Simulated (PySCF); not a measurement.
Gas-phase reaction: Al₂H₆ + 2 C₃H₄ (propyne) + 4 H = 2 Al(CH₃)₃

Method: PySCF energies plus ideal-gas RRHO corrections (1 bar). † marks an energy on the PBE0/def2-TZVP geometry and frequencies; other levels use their own. MP2 and CCSD(T) freeze the core. 6-31G* has spherical d functions here. Open shells (unrestricted): H (multiplicity 2); the rest are closed-shell singlets. B3LYP is the form with VWN-RPA correlation. Al₂H₆: computed as isolated molecules; such fragments, hydroxides, amides, oligomers or adducts are transient or little studied in the gas. MP2 isn't extrapolated to the basis-set limit. CCSD(T) isn't extrapolated to the basis-set limit.

```
level               ΔH°(298 K), kJ
------------------  --------------
B3LYP/6-31G*            (withheld)
CCSD(T)/def2-SVP†            -1385
HF/6-31G*                    -1215
M06-2X/def2-TZVP†       (withheld)
MP2/def2-SVP†                -1363
PBE0/def2-QZVP†         (withheld)
r2SCAN/def2-TZVP†       (withheld)
ωB97X-V/def2-TZVP†           -1491
```

**Question.** Fill in the missing entries.

**Answer.** 
- B3LYP/6-31G*, ΔH°(298 K), kJ: -1473
- M06-2X/def2-TZVP†, ΔH°(298 K), kJ: -1493
- PBE0/def2-QZVP†, ΔH°(298 K), kJ: -1490
- r2SCAN/def2-TZVP†, ΔH°(298 K), kJ: -1492
